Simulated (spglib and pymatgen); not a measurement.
# Lu(TiGa2)2 in I4/mmm

Space group I4/mmm (No. 139); a = 6.6492 Å, b = 6.6492 Å, c = 5.4271 Å, α = 90.00°, β = 90.00°, γ = 90.00°

```tsv
atom	site	symmetry	x	y	z
Lu	2a	4/mmm	0.0000	0.0000	0.0000
Ti	4d	-4m2	0.0000	0.5000	0.2500
Ga	8h	m.2m	0.3028	0.3028	0.0000
```

In the conventional cell, repeated periodically, the Ga atom at (0.3028, 0.3028, 0.0000) of the first cell is removed; no atom relaxes.

Problem. Which space group has the crystal after this change?

Solution. Orthorhombic, point group mm2 (order 4, from 16), Pearson symbol oS26. (No energy is implied.) Sites in one of the equivalent settings:

Space group Amm2 (No. 38); a = 5.4271 Å, b = c = 9.4034 Å, α = β = γ = 90.00°

```
atom  site  symmetry       x       y       z
----  ----  --------  ------  ------  ------
Lu      2a       mm2  0.0000  0.0000  0.0000
Ti      8f         1  0.2500  0.2500  0.2500
Ga      2b       mm2  0.5000  0.5000  0.3028
Ga      2a       mm2  0.0000  0.0000  0.6972
Ga      4e       m..  0.5000  0.3028  0.5000
Ga      4d       m..  0.0000  0.3028  0.0000
Lu      2b       mm2  0.5000  0.0000  0.5000
Ga      2b       mm2  0.5000  0.5000  0.6972
```

Coordinates from mp-1025335 of the Materials Project (computed, not measured). (spglib and pymatgen; tolerance 0.01 Å.)
